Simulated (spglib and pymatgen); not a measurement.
Simulated powder pattern, Cu Kα, λ = 1.54184 Å (kinematic, ideal powder, no thermal factors, no anomalous dispersion; the 14 strongest lines at most, above 1 %, up to 2θ = 90°):

| 2θ (°) | I/Imax (%) |
|---|---|
| 14.56 | 14 |
| 15.79 | 14 |
| 17.15 | 21 |
| 28.27 | 100 |
| 28.35 | 98 |
| 30.69 | 27 |
| 33.73 | 18 |
| 33.88 | 18 |
| 46.25 | 30 |
| 46.36 | 29 |
| 53.09 | 16 |
| 53.14 | 16 |
| 57.13 | 14 |
| 57.20 | 15 |

**Question.** To which candidate does the pattern belong?
(A) Nd2CuO4, C2/m (No. 12), a = 5.6355 Å, b = 5.6435 Å, c = 6.5237 Å, α = γ = 90.00°, β = 113.06°
(B) Nd2(MoO4)3, C2/c (No. 15), a = 7.5133 Å, b = 11.6511 Å, c = 11.8236 Å, α = γ = 90.00°, β = 108.28°
(C) NdAsO4, I4₁/amd, origin choice 1 (No. 141), a = b = 7.2903 Å, c = 6.4693 Å, α = β = γ = 90.00°
(D) V3MoO6, R3, hexagonal axes (No. 146), a = b = 5.2330 Å, c = 14.2819 Å, α = β = 90.00°, γ = 120.00°

**Answer.** B, Nd2(MoO4)3, C2/c (No. 15), a = 7.5133 Å, b = 11.6511 Å, c = 11.8236 Å, α = γ = 90.00°, β = 108.28°

Other candidates: V3MoO6, DFT-relaxed, Materials Project mp-1216518; Nd2CuO4, DFT-relaxed, Materials Project mp-33916; NdAsO4, DFT-relaxed, Materials Project mp-755357.

Structure: Materials Project mp-698669, relaxed with DFT. By spglib and pymatgen, symprec 0.01 Å.
